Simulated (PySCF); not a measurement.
C4H5ClSi. Atoms are numbered in the order given.

```xyz
11

C     -3.4965    -0.9430     1.0708
C     -2.6439    -1.5002     0.1778
C     -1.3441    -1.0089    -0.1118
C     -0.2083    -0.6023    -0.3829
Si     1.4645     0.0081    -0.7730
Cl     1.8999     1.6877     0.3807
H     -3.2203    -0.0448     1.6438
H     -4.4911    -1.3800     1.2437
H     -2.9552    -2.4027    -0.3800
H      2.4804    -1.0495    -0.4623
H      1.5421     0.3999    -2.2179
```
Charge 0, spin multiplicity 1.

Geometry optimised at PBE-D3(BJ)/def2-SVP. This is a generated structure with no PubChem entry under its InChIKey; it may be hypothetical.

All values below come from PySCF 2.14.0 with PBE-D3(BJ)/def2-SVP.

Frequencies are harmonic and unscaled.

A small imaginary wavenumber (i) marks a very flat motion, where grid noise or a shallow saddle decides the sign.

```csv
mode,ν (cm⁻¹),IR (km/mol),moving atoms (share of kinetic energy)
1,14i,0.1,"C 43 %, H 40 %, Si 12 %"
2,57,0.7,"C 47 %, Cl 38 %, H 10 %"
3,124,3.8,"C 64 %, H 31 %"
4,182,3.4,"C 55 %, Cl 15 %, Si 15 %, H 14 %"
5,301,3.3,"C 80 %, Cl 11 %"
6,348,1.5,"C 66 %, H 33 %"
7,479,29.5,"C 49 %, Si 38 %"
8,536,65.2,"Si 41 %, Cl 35 %, C 18 %"
9,584,42.5,"H 71 %, Si 18 %, C 10 %"
10,594,20.8,"C 55 %, H 22 %, Si 20 %"
11,675,4.0,"H 55 %, C 45 %"
12,699,9.0,"H 81 %, C 18 %"
13,846,354.8,"H 89 %, Si 10 %"
14,907,33.1,"H 72 %, C 28 %"
15,913,121.5,H 96 %
16,958,28.6,"H 50 %, C 47 %"
17,961,14.0,"H 91 %, C 9 %"
18,1101,49.9,"C 60 %, H 38 %"
19,1252,3.4,"H 74 %, C 26 %"
20,1375,4.6,"H 81 %, C 19 %"
21,1623,9.4,"C 87 %, H 13 %"
22,2182,163.3,"H 68 %, C 30 %"
23,2188,92.7,H 95 %
24,2193,32.5,"C 70 %, H 30 %"
25,3071,3.3,H 92 %
26,3090,0.9,H 94 %
27,3196,1.4,"H 89 %, C 11 %"
```
